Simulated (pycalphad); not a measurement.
## Solubility of V in HCP_A3 Zr

Source of the numbers: pycalphad with the COST 507 light-alloy database (1999); pressure 1 atm. The database dates from 1999; later assessments differ in places, in temperatures and in the compounds included. Diffusion is slow at the low end, where real alloys seldom reach equilibrium.

Each column gives the V content (at.%) of the matrix in two-phase equilibrium with that one phase alone, all others suspended, so the columns of phases that are not stable there are metastable solubilities; "dissolved" means that the alloy named is a single phase.

| T (K) | against V2ZR | stable phases of Zr-15V (at.%) |
|---|---|---|
| 500 | 0.040 | HCP_A3 + V2ZR |
| 580 | 0.13 | HCP_A3 + V2ZR |
| 650 | 0.28 | HCP_A3 + V2ZR |
| 730 | 0.58 | HCP_A3 + V2ZR |
| 810 | 1.0 | HCP_A3 + V2ZR |
| 880 | 1.6 | HCP_A3 + V2ZR |
| 960 | 2.5 | HCP_A3 + V2ZR |
| 1040 | 3.7 | HCP_A3 + V2ZR |

### Question
Fit ln x(V) against 1/T for the solubility against V2ZR (mole fractions, points under 5 at.%).

### Answer
The slope gives Q ≈ 36 kJ per mole of dissolved V, with a prefactor of about 2.3; the line misses the points by up to 4.6 %.

Database names, with the compositions (at.%) that they take in these runs: V2ZR: V 67 Zr 33. HCP_A3 is hcp.
